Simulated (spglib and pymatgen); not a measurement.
# LiTbSn₂ structure problem

The cell below is in an arbitrary setting: basis, origin, orientation and order of atoms are not standard.

```yaml
crystal:
  lattice:
    - [-0.51625, -8.08885, -7.12595]
    - [-2.04206, 9.45229, 1.55072]
    - [2.05188, 9.10047, 2.98191]
  atoms:
    - { symbol: Li, position: [0.28683, 0.89269, 0.13321] }
    - { symbol: Li, position: [0.78683, 0.23941, 0.97993] }
    - { symbol: Sn, position: [0.28683, 0.02239, 0.26291] }
    - { symbol: Sn, position: [0.28683, 0.31364, 0.55416] }
    - { symbol: Sn, position: [0.78683, 0.81846, 0.55898] }
    - { symbol: Sn, position: [0.78683, 0.10971, 0.85023] }
    - { symbol: Tb, position: [0.78683, 0.45997, 0.20049] }
    - { symbol: Tb, position: [0.28683, 0.67213, 0.91265] }
```

Task: Find the space group, the conventional cell and the occupied Wyckoff positions.

Result: Orthorhombic, point group mmm, Pearson symbol oS16; the primitive cell holds 8 atoms. Sites, in one of the equivalent choices of origin:

Space group Cmcm (No. 63); a = 4.3511 Å, b = 19.0984 Å, c = 4.5337 Å, α = β = γ = 90.00°

```tsv
atom	site	symmetry	x	y	z
Li	4c	m2m	0.0000	0.1734	0.7500
Tb	4c	m2m	0.0000	0.6061	0.2500
Sn	4c	m2m	0.0000	0.0437	0.7500
Sn	4c	m2m	0.0000	0.2476	0.2500
```

The structure is the DFT-relaxed one (GGA, GGA+U or r2SCAN) of Materials Project entry mp-1078515. Worked out with spglib and pymatgen to 0.01 Å.
